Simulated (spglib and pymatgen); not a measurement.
```yaml
crystal:
  lattice:
    - [3.86980, 0.00000, 0.00000]
    - [0.00000, 3.86980, 0.00000]
    - [0.00000, 0.00000, 3.86980]
  atoms:
    - { symbol: Sm, position: [0.00000, 0.00000, 0.00000] }
    - { symbol: Tl, position: [0.50000, 0.50000, 0.50000] }
```

**Question.** Compute the reciprocal basis b1, b2, b3 (a_i·b_j = 2π δ_ij).

**Answer.** rows in 1/Å:
```
1.6236  0.0000  0.0000
0.0000  1.6236  0.0000
0.0000  0.0000  1.6236
```

Zone volume 4.280 Å⁻³.

**Question.** How many irreducible k-points remain of a Γ-centred 6×6×6 mesh, with time reversal?

**Answer.** 20 of 216.

Coordinates from mp-11568 of the Materials Project (computed, not measured). (spglib and pymatgen; tolerance 0.01 Å.)
